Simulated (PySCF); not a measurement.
Gas-phase reaction: 4 WO₂F₂ ⇌ W₂O₆ + 2 WOF₄

Energies from PySCF, thermal terms from the rigid-rotor harmonic-oscillator model, ideal gas at 1 bar. † marks an energy on the PBE0/def2-TZVP geometry and frequencies. All species are closed-shell singlets. B3LYP is the form with VWN-RPA correlation. W: scalar-relativistic def2 core potential, no spin-orbit coupling. WO₂F₂, W₂O₆: computed as isolated molecules; such fragments, hydroxides, amides, oligomers or adducts are transient or little studied in the gas. The harmonic model lacks anharmonicity and excited electronic states, which grow with temperature; levels with a mode under 35 cm⁻¹ are left out. Soft modes under 120 cm⁻¹ make the harmonic entropy rough for W₂O₆, WOF₄.

ΔH° and ΔS° at 298 K: B3LYP/def2-TZVP† 29 kJ, -205 J/K; HF/def2-TZVP† -4 kJ, -205 J/K; M06-2X/def2-TZVP† -11 kJ, -205 J/K.

### Question
With the heat capacities included, give log10 K (1 bar) at 600, 800, 1000, 1800, 2500 K from B3LYP/def2-TZVP†, HF/def2-TZVP†, M06-2X/def2-TZVP†.

### Answer
| T (K) | B3LYP/def2-TZVP† | HF/def2-TZVP† | M06-2X/def2-TZVP† |
|---|---|---|---|
| 600 | -13.1 | -10.2 | -9.6 |
| 800 | -12.3 | -10.2 | -9.7 |
| 1000 | -11.8 | -10.1 | -9.7 |
| 1800 | -10.8 | -9.8 | -9.6 |
| 2500 | -10.3 | -9.6 | -9.4 |
